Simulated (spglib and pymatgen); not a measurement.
Space group P6₃/mmc (No. 194); a = b = 4.7551 Å, c = 7.3889 Å, α = β = 90.00°, γ = 120.00°

```tsv
atom	site	symmetry	x	y	z
Ni	6h	mm2	0.3357	0.1679	0.2500
Mo	4f	3m.	0.3333	0.6667	0.0642
P	2a	-3m.	0.0000	0.0000	0.0000
```

Q: What layers does a cut along (100) meet, and what is the surface unit cell?

A: Surface mesh 4.755 Å × 7.389 Å, angle 90.0°, area 35.14 Å². The stacking repeats (up to a lateral shift) every 4.118 Å. Layers (atoms within 0.1 Å grouped), per mesh:

```json
[
 {"layer": "1", "height (Å)": "0.01", "atoms": "Ni Mo2", "gap to next (Å)": "0.68"},
 {"layer": "2", "height (Å)": "0.69", "atoms": "Ni2", "gap to next (Å)": "0.69"},
 {"layer": "3", "height (Å)": "1.38", "atoms": "P2", "gap to next (Å)": "0.69"},
 {"layer": "4", "height (Å)": "2.07", "atoms": "Ni2", "gap to next (Å)": "0.68"},
 {"layer": "5", "height (Å)": "2.76", "atoms": "Mo2 Ni", "gap to next (Å)": "1.37"}
]
```

Coordinates from mp-1220086 of the Materials Project (computed, not measured). By spglib and pymatgen, symprec 0.01 Å.
